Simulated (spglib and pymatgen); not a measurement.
# Y2Ir2O7: a form to analyse

Here is the system:

```
CELL_PARAMETERS angstrom
      0.00000     5.09283     5.09283
      5.09283     0.00000     5.09283
      5.09283     5.09283     0.00000
ATOMIC_POSITIONS crystal
  Y  0.62500 0.12500 0.12500
  Y  0.12500 0.12500 0.62500
  Y  0.12500 0.62500 0.12500
  Y  0.12500 0.12500 0.12500
  Ir 0.12500 0.62500 0.62500
  Ir 0.62500 0.62500 0.12500
  Ir 0.62500 0.12500 0.62500
  Ir 0.62500 0.62500 0.62500
  O  0.71293 0.71293 0.28707
  O  0.96293 0.96293 0.53707
  O  0.28707 0.28707 0.71293
  O  0.53707 0.53707 0.96293
  O  0.28707 0.71293 0.71293
  O  0.53707 0.96293 0.96293
  O  0.71293 0.28707 0.28707
  O  0.96293 0.53707 0.53707
  O  0.71293 0.28707 0.71293
  O  0.96293 0.53707 0.96293
  O  0.28707 0.71293 0.28707
  O  0.53707 0.96293 0.53707
  O  0.25000 0.25000 0.25000
  O  0.00000 0.00000 0.00000
```

Determine the space group and list the independent atoms.

Cubic, point group m-3m, Pearson symbol cF88; the primitive cell holds 22 atoms. Sites, in one of the equivalent choices of origin:

Space group Fd-3m, origin choice 1 (No. 227); a = b = c = 10.186 Å, α = β = γ = 90.00°

| atom | site | symmetry | x | y | z |
|---|---|---|---|---|---|
| Y | 16d | .-3m | 0.6250 | 0.6250 | 0.6250 |
| Ir | 16c | .-3m | 0.1250 | 0.1250 | 0.1250 |
| O | 48f | 2.mm | 0.0000 | 0.0000 | 0.2129 |
| O | 8b | -43m | 0.5000 | 0.5000 | 0.5000 |

Coordinates from mp-1191749 of the Materials Project (computed, not measured). (spglib and pymatgen; tolerance 0.01 Å.)
